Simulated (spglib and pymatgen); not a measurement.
```
CELL_PARAMETERS angstrom
      5.92616     0.00000     0.00000
      0.00000     6.04942     0.00000
     -5.91563     0.00000     8.45034
ATOMIC_POSITIONS crystal
  Sr 0.76053 0.54363 0.74935
  Sr 0.23947 0.45637 0.25065
  Sr 0.23947 0.04363 0.75065
  Sr 0.76053 0.95637 0.24935
  Er 0.50000 0.00000 0.50000
  Er 0.50000 0.50000 0.00000
  Bi 0.00000 0.00000 0.00000
  Bi 0.00000 0.50000 0.50000
  O  0.66566 0.96925 0.75535
  O  0.33434 0.03075 0.24465
  O  0.33434 0.46925 0.74465
  O  0.66566 0.53075 0.25535
  O  0.15156 0.28716 0.95076
  O  0.84844 0.71284 0.04924
  O  0.84844 0.78716 0.54924
  O  0.15156 0.21284 0.45076
  O  0.24213 0.79711 0.95359
  O  0.75787 0.20289 0.04641
  O  0.75787 0.29711 0.54641
  O  0.24213 0.70289 0.45359
```

### Question
Compute the reciprocal basis b1, b2, b3 (a_i·b_j = 2π δ_ij).

### Answer
rows in 1/Å:
```
1.0602  0.0000  0.7422
0.0000  1.0386  0.0000
0.0000  0.0000  0.7435
```

Zone volume 0.8188 Å⁻³.

### Question
How many irreducible k-points remain of a Γ-centred 7×6×4 mesh, with time reversal?

### Answer
60 of 168.

Coordinates from mp-1208875 of the Materials Project (computed, not measured). Analysis: spglib and pymatgen, 0.01 Å.
